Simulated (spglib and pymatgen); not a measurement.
Simulated powder pattern, Co Kα, λ = 1.79026 Å (kinematic, ideal powder, no thermal factors, no anomalous dispersion; the 14 strongest lines at most, above 1 %, up to 2θ = 90°):

```json
[
 {"2θ (°)": "14.59", "I/Imax (%)": "42"},
 {"2θ (°)": "14.86", "I/Imax (%)": "34"},
 {"2θ (°)": "23.20", "I/Imax (%)": "20"},
 {"2θ (°)": "25.88", "I/Imax (%)": "63"},
 {"2θ (°)": "29.42", "I/Imax (%)": "42"},
 {"2θ (°)": "31.81", "I/Imax (%)": "52"},
 {"2θ (°)": "33.11", "I/Imax (%)": "87"},
 {"2θ (°)": "33.49", "I/Imax (%)": "23"},
 {"2θ (°)": "35.03", "I/Imax (%)": "100"},
 {"2θ (°)": "35.89", "I/Imax (%)": "20"},
 {"2θ (°)": "40.01", "I/Imax (%)": "22"},
 {"2θ (°)": "45.26", "I/Imax (%)": "46"},
 {"2θ (°)": "53.22", "I/Imax (%)": "25"},
 {"2θ (°)": "68.31", "I/Imax (%)": "33"}
]
```

Task: Pick the candidate that matches the pattern.
A) Cs4PbBr6, R-3c, hexagonal axes (No. 167), a = b = 13.8460 Å, c = 17.4338 Å, α = β = 90.00°, γ = 120.00°
B) CsCuBr3, C222₁ (No. 20), a = 7.6980 Å, b = 12.8039 Å, c = 12.7304 Å, α = β = γ = 90.00°
C) Cs3CdBr5, I4/mcm (No. 140), a = b = 9.6581 Å, c = 15.9712 Å, α = β = γ = 90.00°
D) Pb4SeBr6, Imm2 (No. 44), a = 4.3745 Å, b = 16.0462 Å, c = 10.1722 Å, α = β = γ = 90.00°

Result: A, Cs4PbBr6, R-3c, hexagonal axes (No. 167), a = b = 13.8460 Å, c = 17.4338 Å, α = β = 90.00°, γ = 120.00°

Other candidates: Cs3CdBr5, DFT-relaxed, Materials Project mp-1188465; Pb4SeBr6, DFT-relaxed, Materials Project mp-655489; CsCuBr3, DFT-relaxed, Materials Project mp-27336.

Structure: Materials Project mp-23436, relaxed with DFT. Worked out with spglib and pymatgen to 0.01 Å.
